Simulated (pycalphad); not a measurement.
CALPHAD calculation (pycalphad, COST 507 light-alloy database (1999)), 1 atm. The database dates from 1999; later assessments differ in places, in temperatures and in the compounds included. Diffusion is slow at the low end, where real alloys seldom reach equilibrium.

**Question.** How does the equilibrium phase assembly of Fe-8.304Mn (wt.%) change on cooling from 1777 °C to 227 °C?

**Answer.** 
```csv
T (°C),phases above,phases below
1495.7,liquid,bcc + liquid
1483.4,bcc + liquid,bcc
1470.3,bcc,bcc + fcc
1469.9,bcc + fcc,fcc
677.9,fcc,bcc + fcc
248.1,bcc + fcc,bcc + α-Mn
```
Changes were sought between steps of 50 K, so a narrower field can be missed.
